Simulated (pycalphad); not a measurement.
All values are pycalphad results on the COST 507 light-alloy database (1999) (1 atm), not direct measurements. These are 1990s assessments: newer ones move some temperatures and phases. Diffusion is slow at the low end, where real alloys seldom reach equilibrium.

Q: How does the equilibrium phase assembly of Cu-15.9Cr (at.%) change on cooling from 2250 K to 500 K?

A: 
| T (K) | phases above | phases below |
|---|---|---|
| 1734.0 | liquid | bcc + liquid |
| 1347 ± 1 | bcc + liquid | bcc + fcc |
Changes were sought between steps of 50 K, so a narrower field can be missed.
